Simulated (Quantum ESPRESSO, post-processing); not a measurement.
# TlSrF3 (cubic perovskite type): gap and tunnelling decay against the lattice constant, part 2 of 2

Wanted: energy, gap and decay constants of TlSrF3 (cubic perovskite type) over a range of lattice constants.

Quantum ESPRESSO 7.5; plane-wave DFT, PBE, GBRV ultrasoft pseudopotentials.

So far. Step 6 (SCF with pw.x, a = 4.787 Å): The run needed 11 iterations to bring the estimated error under 1e-09 Ry.

The structure was built from a prototype and need not be the compound's stable phase.

## (9) Complex bands with pwcond.x, a = 4.931 Å

Contents of a3.cbs.in:

```
&inputcond
  outdir = './out'
  prefixl = 'a3.scf'
  band_file = 'a3.cbs'
  ikind = 0
  ewind = 4.0
  epsproj = 1e-05
  nz1 = 7
  energy0 = 9.45
  denergy = -0.35
/
3
  0.00000000 0.00000000 1.00000000
  0.50000000 0.00000000 1.00000000
  0.50000000 0.50000000 1.00000000
31
```

Launch:

```
$ OMP_NUM_THREADS=1 mpirun -n 4 pwcond.x -in a3.cbs.in > a3.cbs.out
```

The job ended after 2 min (4 MPI ranks of Intel Xeon 6975P-C (Granite Rapids), shared host; peak memory 0.4 GiB).

Numbers from this step:

| Quantity | Value |
| --- | --- |
| peak of the smallest κ at (1/2, 1/2) | 0.504 Å⁻¹ |

K across = (0, 0) in the cell's reciprocal vectors; values within 0.0025 1/Å of each other count once, columns are sorted by size at each energy, a dash where no further value was kept. Table of Im kz of the slowest decaying states by energy, zero at the highest filled level of the SCF mesh:

```
energy (eV)  decay 1 (Å⁻¹)  decay 2 (Å⁻¹)  decay 3 (Å⁻¹)
      -1.05          0.373          0.717          0.752
      -0.70          0.207          0.466          0.585
      -0.35          0.076          0.732           1.06
       0.00          0.188          0.485          0.682
       0.35          0.272          0.287           0.63
       0.70          0.342          0.345          0.702
       1.05          0.376          0.386          0.748
       1.40          0.391          0.417          0.779
       1.75          0.393           0.44          0.801
       2.10          0.386          0.459          0.817
       2.45           0.37          0.474          0.828
       2.80          0.346          0.486          0.837
       3.15          0.314          0.495          0.842
       3.50           0.27          0.501          0.846
       3.85           0.21          0.505          0.849
       4.55          0.507          0.804          0.855
       4.90          0.504          0.756           0.86
       5.25            0.5          0.692          0.857
       5.60          0.494          0.602          0.834
       5.95          0.466          0.485          0.809
       6.30          0.163          0.474          0.781
       6.65           0.03          0.104          0.459
       7.00          0.104           0.32          0.442
       7.35          0.129          0.366           0.42
       7.70          0.137          0.369          0.393
       8.05           0.13          0.348          0.359
       8.40          0.104          0.305          0.315
       8.75          0.234          0.261          0.457
       9.10          0.083          0.195          0.246
       9.45          0.118           0.24            0.4
```

## (10) Self-consistent run, a = 5.075 Å

Contents of a4.scf.in:

```
&control
  prefix = 'a4.scf'
  outdir = './out'
  pseudo_dir = './pseudo'
  calculation = 'scf'
  tprnfor = .true.
/
&system
  ibrav = 0
  nat = 5
  ntyp = 3
  ecutwfc = 40
  ecutrho = 200
  occupations = 'fixed'
  nbnd = 26
/
&electrons
  conv_thr = 1e-09
  mixing_beta = 0.6
  electron_maxstep = 120
/
ATOMIC_SPECIES
  Tl  204.3800  tl_pbe_v1.2.uspp.F.UPF
  F   18.9984  f_pbe_v1.4.uspp.F.UPF
  Sr  87.6200  sr_pbe_v1.uspp.F.UPF
CELL_PARAMETERS angstrom
  5.07500000000000 0.00000000000000 0.00000000000000
  0.00000000000000 5.07500000000000 0.00000000000000
  0.00000000000000 0.00000000000000 5.07500000000000
ATOMIC_POSITIONS crystal
  Tl  0.000000000000 0.000000000000 0.000000000000
  F   0.500000000000 0.500000000000 0.000000000000
  Sr  0.500000000000 0.500000000000 0.500000000000
  F   0.500000000000 0.000000000000 0.500000000000
  F   0.000000000000 0.500000000000 0.500000000000
K_POINTS automatic
  6 6 6 0 0 0
```

Launch:

```
$ OMP_NUM_THREADS=1 mpirun -n 4 pw.x -nk 4 -in a4.scf.in > a4.scf.out
```

Wall time 6.5 s (4 MPI ranks); peak memory 0.47 GiB.

Read from the output:

| Item | Value |
| --- | --- |
| free energy | -4919.0505 eV |
| valence top, on the run's zero | 0.6994 eV |
| conduction bottom, on the run's zero | 4.881 eV |
| gap by band count | 4.182 eV |

## (11) Complex band structure, a = 5.075 Å

a4.cbs.in, as its differences from the input of step 9:

```diff
@@ -2,4 +2,4 @@
   outdir = './out'
-  prefixl = 'a3.scf'
-  band_file = 'a3.cbs'
+  prefixl = 'a4.scf'
+  band_file = 'a4.cbs'
   ikind = 0
```

Launch:

```
$ OMP_NUM_THREADS=1 mpirun -n 4 pwcond.x -in a4.cbs.in > a4.cbs.out
```

The job ended after 2.3 min (4 MPI ranks; peak memory 0.42 GiB; 9.2 min of CPU time).

Numbers from this step:

| Item | Value |
| --- | --- |
| peak of the smallest κ at the zone centre | 0.412 Å⁻¹ |
| energy of the peak at the zone centre | 1.4 eV |
| peak of the smallest κ at (1/2, 1/2) | 0.507 Å⁻¹ |

K across = (0, 0) in the cell's reciprocal vectors; values within 0.0025 1/Å of each other count once, columns are sorted by size at each energy, a dash where no further value was kept. Table of Im kz of the slowest decaying states by energy, zero at the highest filled level of the SCF mesh:

```
energy (eV)  decay 1 (Å⁻¹)  decay 2 (Å⁻¹)  decay 3 (Å⁻¹)
      -1.05          0.061          0.463            0.8
      -0.70          0.319          0.565          0.734
       0.00          0.095          0.204          0.437
       0.35          0.306          0.309          0.616
       1.05          0.402           0.75          0.886
       1.40          0.412          0.432          0.784
       2.10          0.398          0.471          0.824
       2.45          0.378          0.484          0.836
       2.80          0.349          0.494          0.845
       3.50          0.259          0.505          0.855
       3.85          0.185          0.507          0.856
       4.55          0.503          0.778          0.869
       4.90          0.498          0.717          0.859
       5.60          0.481            0.5          0.813
       5.95           0.22          0.468          0.786
       6.30          0.046          0.175          0.452
       7.00          0.127          0.398          0.408
       7.35          0.126          0.378          0.399
       8.05          0.297          0.332          0.531
       8.40          0.246          0.261           0.46
       9.10          0.116          0.234          0.367
       9.45           0.53          0.549           1.26
```

## (12) The series side by side

Energy, gap and decay by lattice constant:

```
a (Å)  energy over the lowest (eV a cell)  gap on the mesh (eV)  slowest κ at mid-gap (1/Å)      at k across  peak of κ at the zone centre (1/Å)
4.500                               0.499                  4.42                       0.327  the zone centre                                   -
4.644                               0.099                  4.43                       0.347  the zone centre                                   -
4.787                               0.000                  4.40                       0.366  the zone centre                                   -
4.931                               0.118                  4.32                       0.383  the zone centre                                   -
5.075                               0.392                  4.18                       0.398  the zone centre                               0.412
```

## (13) Worked from the printed numbers

Through 10 Å of barrier T ∝ exp(−2κd) is exp(−20 × 0.327) = 0.0014 at a = 4.500 Å and exp(−20 × 0.398) = 0.00035 at 5.075 Å, interfaces aside.

## (14) What came out

```json
{
  "lattice constant of least energy": "4.773 Å",
  "at a = 4.500 Å: gap, slowest decay at mid-gap": "4.42 eV, 0.327 1/Å",
  "at a = 4.644 Å: gap, slowest decay at mid-gap": "4.43 eV, 0.347 1/Å",
  "at a = 4.787 Å: gap, slowest decay at mid-gap": "4.40 eV, 0.366 1/Å",
  "at a = 4.931 Å: gap, slowest decay at mid-gap": "4.32 eV, 0.383 1/Å",
  "at a = 5.075 Å: gap, slowest decay at mid-gap": "4.18 eV, 0.398 1/Å"
}
```

In words: At a = 4.787 Å, the point nearest the energy minimum, the gap is 4.40 eV and the slowest state decays with κ = 0.366 1/Å at mid-gap (PBE, GBRV ultrasoft). A third-order Birch-Murnaghan fit puts the least energy at a = 4.773 Å. As the lattice grows from 4.50 to 5.08 Å the gap changes direction (4.42 to 4.18 eV) and the slowest decay at mid-gap rises (0.327 to 0.398 1/Å). Of the three points across the current, the slowest decay belongs to the zone centre throughout. In a two-band model κ at mid-gap is 0.5123 √(m* E_g/4) with m* in electron masses; the values here ask for m* of 0.37 to 0.58, while κ/E_g runs from 0.074 to 0.095 1/(Å eV). κ at mid-gap is interpolated between grid points. Where the gap is indirect this mass is a fitting number, not a band mass. The cubic structure is imposed; its stability was not tested, and many such compounds tilt or take other structures. Only three points across the current were solved, and the gap is that of the SCF mesh. A semilocal gap is too small, and so are decay constants deep inside it. Spin-orbit coupling is left out; depending on the atoms that carry the levels of interest, it can split and shift them by tenths of an eV to an eV or more.

[Logs are printed without paths, hosts, clocks, repeated set-up lines and the standing remarks that a program may print on its own settings, such as how far it seeks lower states.]

[Hosts, paths, dates, database ids (printed as entryN), source tags and the programs' standing remarks are cut or masked in the printed files.]

[Maps of the electrostatic potential energy from the unnamed code leave out the sawtooth potential of an applied field or a dipole correction, so their vacuum need not be flat; planar profiles and work functions include it.]
